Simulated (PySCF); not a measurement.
Gas-phase reaction: 3 SiH₃Cl → SiHCl + Si₂H₆ + 2 HCl

Energies from PySCF, thermal terms from the rigid-rotor harmonic-oscillator model, ideal gas at 1 bar. † marks an energy on the PBE0/def2-TZVP geometry and frequencies. MP2 and CCSD(T) freeze the core. All species are closed-shell singlets. SiHCl: computed as isolated molecules; such fragments, hydroxides, amides, oligomers or adducts are transient or little studied in the gas. MP2 isn't extrapolated to the basis-set limit; its ΔH°(298 K) is 365.4 kJ in def2-SVP and 385.0 kJ in def2-TZVPP. CCSD(T) isn't extrapolated to the basis-set limit; its ΔH°(298 K) is 334.6 kJ in def2-SVP and 352.2 kJ in def2-TZVPP. The harmonic model lacks anharmonicity and excited electronic states, which grow with temperature; levels with a mode under 35 cm⁻¹ are left out. Internal rotation in Si₂H₆ is treated as a harmonic vibration of one conformer, which makes the entropy rough.

| level | ΔE electronic, kJ | ΔH°(298 K), kJ | ΔS°(298 K), J/K | ΔG°(600 K), kJ |
|---|---|---|---|---|
| CCSD(T)/def2-TZVPP† | 365 | 352 | 147 | 262 |
| HF/def2-TZVP† | 403 | 391 | 147 | 301 |
| MP2/def2-SVP† | 378 | 365 | 147 | 275 |
| PBE0/def2-QZVP† | 369 | 356 | 147 | 266 |
| PBE0/def2-SVP† | 362 | 349 | 147 | 259 |
ΔH° is lowest at PBE0/def2-SVP† and highest at HF/def2-TZVP†. No reference value is set beside these.
